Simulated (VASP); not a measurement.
# AlSe: G0W0 gap of a sheet against vacuum, part 3 of 5

Wanted: the quasiparticle gap of a sheet of AlSe, and how far the repeats disturb it.

VASP 6.6.1, plane waves and PAW; the level of theory is named at each step.

So far, gap on the k-mesh (eV): step 4 (empty bands, box 12 Å) 2.10.

## (5) G0W0, box 12 Å, bands in the sums 272

This step: G0W0 on PBE; plane waves and PAW (Al_GW, Se_GW) (VASP 6.6.1).

One pass of GW corrects the levels to first order, with G and W from the starting orbitals.

The input, INCAR:

```
SYSTEM = AlSe
PREC = Accurate
ENCUT = 300
ISMEAR = 0
SIGMA = 0.01
LREAL = .FALSE.
GGA = PE
NBANDS = 272
ALGO = EVGW0
NELMGW = 1
ENCUTGW = 90
NOMEGA = 48
PRECFOCK = Fast
NBANDSGW = 24
LWAVE = .FALSE.
LCHARG = .FALSE.
```

The input, POSCAR:

```
AlSe
1.0
    3.6741320000      0.0000000000      0.0000000000
   -1.8370660000      3.1818916489      0.0000000000
    0.0000000000      0.0000000000     12.0000000000
Al Se
2 2
Direct
    0.3333333333      0.6666666667      0.6079443102
    0.3333333333      0.6666666667      0.3920556898
    0.6666666667      0.3333333333      0.7089469542
    0.6666666667      0.3333333333      0.2910530458
```

The input, KPOINTS:

```
Automatic mesh
0
Gamma
9 9 1
0 0 0
```

PAW data sets: Al_GW and Se_GW (PBE family, release 64).

Started as:

```bash
mpirun -np 8 vasp_std
```

Log:

```text
[banner, memory and clock lines left out]
running    8 mpi-ranks, on    1 nodes
 distrk:  each k-point on    8 cores,    1 groups
 distr:  one band on    1 cores,    8 groups

 POSCAR found type information on POSCAR AlSe
 POSCAR found :  2 types and       4 ions
 [... a notice as in an earlier step ...]

|                                                                             |
|           W    W    AA    RRRRR   N    N  II  N    N   GGGG   !!!           |
|           W    W   A  A   R    R  NN   N  II  NN   N  G    G  !!!           |
|           W    W  A    A  R    R  N N  N  II  N N  N  G       !!!           |
|           W WW W  AAAAAA  RRRRR   N  N N  II  N  N N  G  GGG   !            |
|           WW  WW  A    A  R   R   N   NN  II  N   NN  G    G                |
|           W    W  A    A  R    R  N    N  II  N    N   GGGG   !!!           |
|                                                                             |
|     The default for ENCUTGWSOFT is different in this version of VASP.       |
|     please manually set ENCUTGWSOFT =90 in the INCAR file.                  |
|                                                                             |

 LDA part: xc-table for (Slater+PW92), standard interpolation
 found WAVECAR, reading the header
 POSCAR, INCAR and KPOINTS ok, starting setup
 FFT: planning ... GRIDC
 FFT: planning ... GRID_SOFT
 FFT: planning ... GRID
 reading WAVECAR
 the WAVECAR file was read successfully
 initial charge from wavefunction
 available memory per node:     41.49 GB, setting MAXMEM to     42485

 The Fermi energy was updated, please check that it is located mid-gap
 values below the HOMO (VB) or above the LUMO (CB) will cause erroneous energies
 E-fermi :   0.8881

 calculate exact exchange contribution
 the WAVEDER file was read successfully
energies w=
    0.000    0.000    0.519    0.000    1.036    0.000    1.549    0.000
    2.056    0.000    2.556    0.000    3.047    0.000    3.530    0.000
    4.004    0.000    4.469    0.000    4.926    0.000    5.375    0.000
    5.818    0.000    6.255    0.000    6.689    0.000    7.120    0.000
    7.551    0.000    7.982    0.000    8.416    0.000    8.855    0.000
    9.301    0.000    9.757    0.000   10.224    0.000   10.707    0.000
   11.208    0.000   11.732    0.000   12.282    0.000   12.864    0.000
   13.484    0.000   14.150    0.000   14.870    0.000   15.655    0.000
   16.519    0.000   17.478    0.000   18.555    0.000   19.778    0.000
   21.182    0.000   22.819    0.000   24.757    0.000   27.094    0.000
   29.971    0.000   33.604    0.000   38.341    0.000   44.770    0.000
   53.984    0.000   68.258    0.000   93.250    0.000  148.014    0.000
 responsefunction array rank=     280
 LDA part: xc-table for (Slater+PW92), standard interpolation

 min. memory requirement per mpi rank    255.6 MB, per node   2044.6 MB

 allocating   6 responsefunctions rank=   280
 shmem allocating  48 responsefunctions rank=   280
 response function shared by NCSHMEM nodes    1
 Doing            6  frequencies on each core in blocks of           48
NQ=   1    0.0000    0.0000    0.0000,
|.........|.........|.........|.........|.........|.........|.........|.........
 performed        540000 updates of chi_q(r,r)
 total number of BLAS operations        303.44 Gflops
NQ=   2    0.1111   -0.0000    0.0000,
|.........|.........|.........|.........|.........|.........|.........|.........
 performed       1628000 updates of chi_q(r,r)
 total number of BLAS operations        905.75 Gflops
NQ=   3    0.2222   -0.0000    0.0000,
|.........|.........|.........|.........|.........|.........|.........|.........
 performed       2716000 updates of chi_q(r,r)
 total number of BLAS operations       1517.26 Gflops
NQ=   4    0.3333    0.0000    0.0000,
|.........|.........|.........|.........|.........|.........|.........|.........
 performed       3804000 updates of chi_q(r,r)
 total number of BLAS operations       2175.79 Gflops
NQ=   5    0.4444   -0.0000    0.0000,
|.........|.........|.........|.........|.........|.........|.........|.........
 performed       4892000 updates of chi_q(r,r)
 total number of BLAS operations       2843.93 Gflops
NQ=   6    0.1111    0.1111    0.0000,
|.........|.........|.........|.........|.........|.........|.........|.........
 performed       6097000 updates of chi_q(r,r)
 total number of BLAS operations       3531.72 Gflops
NQ=   7    0.2222    0.1111    0.0000,
|.........|.........|.........|.........|.........|.........|.........|.........
 performed       7537000 updates of chi_q(r,r)
 total number of BLAS operations       4372.10 Gflops
NQ=   8    0.3333    0.1111    0.0000,
|.........|.........|.........|.........|.........|.........|.........|.........
 performed       8977000 updates of chi_q(r,r)
 total number of BLAS operations       5256.63 Gflops
NQ=   9    0.4444    0.1111    0.0000,
|.........|.........|.........|.........|.........|.........|.........|.........
 performed      10182000 updates of chi_q(r,r)
 total number of BLAS operations       5980.95 Gflops
NQ=  10    0.2222    0.2222    0.0000,
|.........|.........|.........|.........|.........|.........|.........|.........
 performed      11387000 updates of chi_q(r,r)
 total number of BLAS operations       6689.50 Gflops
NQ=  11    0.3333    0.2222    0.0000,
|.........|.........|.........|.........|.........|.........|.........|.........
 performed      12827000 updates of chi_q(r,r)
 total number of BLAS operations       7561.30 Gflops
NQ=  12    0.3333    0.3333    0.0000,
|.........|.........|.........|.........|.........|.........|.........|.........
 performed      13510000 updates of chi_q(r,r)
 total number of BLAS operations       7968.97 Gflops
 resolving degeneracies of screened two electron integrals

 calculate QP shifts <psi_nk| G(iteration)W_0 |psi_nk>: iteration 1
 entering main loop
```

Elapsed: 2.3 min, on 8 MPI ranks of Intel Xeon 6975P-C (Granite Rapids), shared host; peak memory 2.5 GiB.

OUTCAR, selected parts (step 5):

```text
   k-points           NKPTS =     12   k-points in BZ     NKDIM =     81   number of bands    NBANDS=    272

   NELECT =      18.0000    total number of electrons

 E-fermi :   0.8881

 QP shifts <psi_nk| G(iteration)W_0 |psi_nk>: iteration 1
 for sc-GW calculations column KS-energies equals QP-energies in previous step
 and V_xc(KS)=  KS-energies - (<T + V_ion + V_H > + <T+V_H+V_ion>^1  + <V_x>^1)
 k-point   1 :       0.0000    0.0000    0.0000
  band No.  KS-energies  QP-energies   sigma(KS)   V_xc(KS)     V^pw_x(r,r')   Z            occupation Imag(sigma)
    ...
      6      -0.5167      -1.2425     -13.1976     -12.2471     -14.6374       0.7637       2.0000       0.0614
      7      -0.4581      -1.1760     -13.2513     -12.3129     -14.6803       0.7651       2.0000       0.0613
      8      -0.4581      -1.1760     -13.2513     -12.3129     -14.6803       0.7651       2.0000       0.0613
      9      -0.3703      -1.1820     -11.2201     -10.1369     -12.5865       0.7494       2.0000       0.0619
     10       3.2568       3.8935      -8.8216      -9.6282      -5.4607       0.7894       0.0000      -0.0548
     11       3.9350       4.5696      -8.7195      -9.5264      -5.1557       0.7864       0.0000      -0.0603
     12       5.1779       5.2197      -3.6209      -3.6703      -1.3601       0.8453       0.0000      -0.0537
     13       5.3949       5.9504      -8.5698      -9.3030      -4.3056       0.7575       0.0000      -0.1192
    ...

 k-point   2 :       0.1111   -0.0000    0.0000
  band No.  KS-energies  QP-energies   sigma(KS)   V_xc(KS)     V^pw_x(r,r')   Z            occupation Imag(sigma)
    ...
      6      -1.2988      -2.0555     -12.7464     -11.7418     -14.3496       0.7533       2.0000       0.0708
      7      -0.7067      -1.4453     -13.0913     -12.1198     -14.5694       0.7603       2.0000       0.0626
      8      -0.6372      -1.3685     -13.1637     -12.2032     -14.6368       0.7614       2.0000       0.0627
      9      -0.2407      -1.0402     -11.4152     -10.3534     -12.7384       0.7530       2.0000       0.0587
     10       3.9019       4.5365      -9.0497      -9.8665      -5.5922       0.7769       0.0000      -0.0622
     11       4.3507       4.8829      -8.2546      -8.9387      -4.5326       0.7780       0.0000      -0.0782
     12       4.9446       5.4151      -7.5390      -8.1365      -4.0919       0.7874       0.0000      -0.0789
     13       5.4994       5.7186      -5.2797      -5.5487      -2.3583       0.8150       0.0000      -0.0812
    ...

[... 7 parts as in an earlier step ...]

[... 8 further parts left out ...]
```

Numbers from this step:

- quasiparticle gap on the mesh: 3.191 eV
- smallest direct quasiparticle gap on the mesh: 3.877 eV
- gap of the starting orbitals on the mesh: 2.100 eV

GW takes the gap from 2.100 to 3.191 eV. The mesh misses a band edge: at the starting level the path gave a gap 0.03 eV smaller. The sheet keeps a typed, unrelaxed lattice constant, and the Coulomb interaction between its repeats isn't cut. Spin-orbit coupling is left out. The value holds for 272 bands, ENCUTGW = 90 eV and this mesh, and isn't shown to be converged in them.

## (6) Ground state with more vacuum, box 13.5 Å, height 13.5

This step: PBE; plane waves and PAW (Al_GW, Se_GW) (VASP 6.6.1).

The cell is made 13.5 Å high around the same sheet, and the chain is run again; the band count grows with the volume, so that the sums reach the same energy.

The input, INCAR:

```
SYSTEM = AlSe
PREC = Accurate
ENCUT = 300
EDIFF = 1E-08
NELM = 100
ISMEAR = 0
SIGMA = 0.01
LREAL = .FALSE.
ALGO = Normal
GGA = PE
NBANDS = 15
LORBIT = 11
LWAVE = .TRUE.
LCHARG = .FALSE.
KPAR = 8
```

The input, POSCAR:

```
AlSe
1.0
    3.6741320000      0.0000000000      0.0000000000
   -1.8370660000      3.1818916489      0.0000000000
    0.0000000000      0.0000000000     13.5000000000
Al Se
2 2
Direct
    0.3333333333      0.6666666667      0.5959504980
    0.3333333333      0.6666666667      0.4040495020
    0.6666666667      0.3333333333      0.6857306260
    0.6666666667      0.3333333333      0.3142693740
```

KPOINTS is that of step 5.

Started as:

```bash
mpirun -np 8 vasp_std
```

Log:

```text
[... set-up lines as in an earlier step ...]
 entering main loop
       N       E                     dE             d eps       ncg     rms          rms(c)
DAV:   1     0.674798088704E+02    0.67480E+02   -0.48777E+03   360   0.606E+02
DAV:   2    -0.100782887977E+02   -0.77558E+02   -0.73486E+02   506   0.134E+02
DAV:   3    -0.173562742752E+02   -0.72780E+01   -0.72273E+01   501   0.448E+01
DAV:   4    -0.176422244548E+02   -0.28595E+00   -0.28585E+00   538   0.979E+00
DAV:   5    -0.176436416440E+02   -0.14172E-02   -0.14171E-02   523   0.722E-01    0.341E+00
DAV:   6    -0.174027993078E+02    0.24084E+00   -0.30709E-01   472   0.267E+00    0.193E+00
DAV:   7    -0.173352580088E+02    0.67541E-01   -0.22372E-01   479   0.228E+00    0.518E-01
DAV:   8    -0.173325999613E+02    0.26580E-02   -0.18437E-02   465   0.736E-01    0.135E-01
DAV:   9    -0.173318890678E+02    0.71089E-03   -0.28518E-03   458   0.328E-01    0.346E-02
DAV:  10    -0.173318671025E+02    0.21965E-04   -0.47230E-04   458   0.117E-01    0.250E-02
DAV:  11    -0.173320561346E+02   -0.18903E-03   -0.41814E-04   388   0.866E-02    0.140E-02
DAV:  12    -0.173322791550E+02   -0.22302E-03   -0.73624E-05   360   0.459E-02    0.847E-03
DAV:  13    -0.173323777548E+02   -0.98600E-04   -0.30520E-05   381   0.317E-02    0.287E-03
DAV:  14    -0.173323810371E+02   -0.32823E-05   -0.34765E-06   451   0.112E-02    0.978E-04
DAV:  15    -0.173323811854E+02   -0.14825E-06   -0.27730E-07   458   0.288E-03    0.269E-04
DAV:  16    -0.173323812070E+02   -0.21618E-07   -0.24817E-08   386   0.893E-04    0.176E-04
DAV:  17    -0.173323812029E+02    0.40986E-08   -0.50735E-09   362   0.464E-04
   1 F= -.17332381E+02 E0= -.17332381E+02  d E =-.446394E-36
 writing wavefunctions
```

Elapsed: 6.6 s, on 8 MPI ranks; peak memory 1.6 GiB.

Parts of OUTCAR (step 6):

```text
   ENCUT  =  300.0 eV  22.05 Ry    4.70 a.u.   5.19  5.19 19.07*2*pi/ulx,y,z

   NELECT =      18.0000    total number of electrons

 E-fermi :  -0.7096

 k-point     1 :       0.0000    0.0000    0.0000
  band No.  band energies     occupation
    ...
      5      -1.1598      2.00000
      6      -1.1598      2.00000
      7      -1.1013      2.00000
      8      -1.1013      2.00000
      9      -0.9999      2.00000
     10       2.5709      0.00000
     11       3.2987      0.00000
     12       4.4820      0.00000
     13       4.7526      0.00000
     14       4.7526      0.00000
    ...

  Total        1.9322601      1.9322601     -0.0602011      0.0000000      0.0000000      0.0000000
  in kB       19.6156296     19.6156296     -0.6111404      0.0000000      0.0000000      0.0000000
  external PRESSURE =      12.8733729 kB  Pullay stress =       0.0000000 kB

 POSITION                                       TOTAL-FORCE (eV/Angst)
 -----------------------------------------------------------------------------------
     -0.00000      2.12126      8.04533         0.000000     -0.000000     -0.007444
     -0.00000      2.12126      5.45467         0.000000     -0.000000      0.007444
      1.83707      1.06063      9.25736        -0.000000      0.000000     -0.000921
      1.83707      1.06063      4.24264        -0.000000      0.000000      0.000921
 -----------------------------------------------------------------------------------
    total drift:                               -0.000001      0.000000      0.000000

  FREE ENERGIE OF THE ION-ELECTRON SYSTEM (eV)
  ---------------------------------------------------
  free  energy   TOTEN  =       -17.3323812029 eV

  energy  without entropy=      -17.3323812029  energy(sigma->0) =      -17.33238120

[... 3 parts as in an earlier step ...]

[... 13 further parts left out ...]
```

Numbers from this step:

| Item | Value |
| --- | --- |
| free energy (TOTEN) | -17.33 eV |
| Fermi energy | -0.7096 eV |
| gap on the k-mesh | 2.094 eV |
| least direct gap on the k-mesh | 2.744 eV |

## (7) Empty bands, box 13.5 Å, height 13.5

The empty bands are made again, for the run that follows.

The input, INCAR:

```
SYSTEM = AlSe
PREC = Accurate
ENCUT = 300
ISMEAR = 0
SIGMA = 0.01
LREAL = .FALSE.
GGA = PE
NBANDS = 312
ALGO = Exact
NELM = 1
LWAVE = .TRUE.
LCHARG = .FALSE.
LOPTICS = .TRUE.
NEDOS = 1000
CSHIFT = 0.1
```

POSCAR is that of step 6.

KPOINTS is that of step 6.

Started as:

```bash
mpirun -np 8 vasp_std
```

Log:

```text
[banner, memory and clock lines left out]
running    8 mpi-ranks, on    1 nodes
[...]
[... a notice as in an earlier step ...]

 LDA part: xc-table for (Slater+PW92), standard interpolation
 found WAVECAR, reading the header
  number of bands has changed, file:    15 present:   312
  trying to continue reading WAVECAR, but it might fail
 POSCAR, INCAR and KPOINTS ok, starting setup
[...]
reading WAVECAR
 random initialization beyond band           15
 the WAVECAR file was read successfully
 initial charge from wavefunction
 entering main loop
       N       E                     dE             d eps       ncg     rms          rms(c)
DIA:   1    -0.173323812039E+02   -0.17332E+02    0.00000E+00     0   0.000E+00
   1 F= -.17332381E+02 E0= -.17332381E+02  d E =-.159100E-47
 writing wavefunctions
 optical routines
 imaginary and real dielectric function
 recalculating local potential from charge density
 direction            1
 direction            2
 direction            3
```

The job ended after 25 s (8 MPI ranks; peak memory 2.3 GiB; 2.9 min of CPU time).

From OUTCAR (step 7):

```text
  Total        1.9320044      1.9320044     -0.0605635      0.0000000      0.0000000      0.0000000
  in kB       19.6130344     19.6130344     -0.6148200      0.0000000      0.0000000      0.0000000
  external PRESSURE =      12.8704163 kB  Pullay stress =       0.0000000 kB

 POSITION                                       TOTAL-FORCE (eV/Angst)
 -----------------------------------------------------------------------------------
     -0.00000      2.12126      8.04533        -0.000000     -0.000000     -0.007449
     -0.00000      2.12126      5.45467        -0.000000      0.000000      0.007449
      1.83707      1.06063      9.25736         0.000000      0.000000     -0.000889
      1.83707      1.06063      4.24264         0.000000      0.000000      0.000889
 -----------------------------------------------------------------------------------
    total drift:                               -0.000001      0.000000      0.000000

  FREE ENERGIE OF THE ION-ELECTRON SYSTEM (eV)
  ---------------------------------------------------
  free  energy   TOTEN  =       -17.3323812039 eV

  energy  without entropy=      -17.3323812039  energy(sigma->0) =      -17.33238120

[... 1 part as in an earlier step ...]

[... 2 further parts left out ...]
[key lines of the parts left out:]
E-fermi :  -0.6956
```

WAVECAR now holds 312 bands for 18 electrons.

[end of part 3 of 5]

[Lines on the potential files, build, host, timing and source positions are cut from VASP's logs without a mark.]

[Logs are printed without paths, hosts, clocks, repeated set-up lines and the standing remarks that a program may print on its own settings, such as how far it seeks lower states.]

[Hosts, paths, dates, database ids (printed as entryN), source tags and the programs' standing remarks are cut or masked in the printed files.]

[Pressures printed for these runs are not shown converged in the cutoff: they can be off by several GPa and have the wrong sign.]

[In band tables of VASP the shares of atoms and orbitals are scaled to a sum of 1 inside the atoms' spheres.]
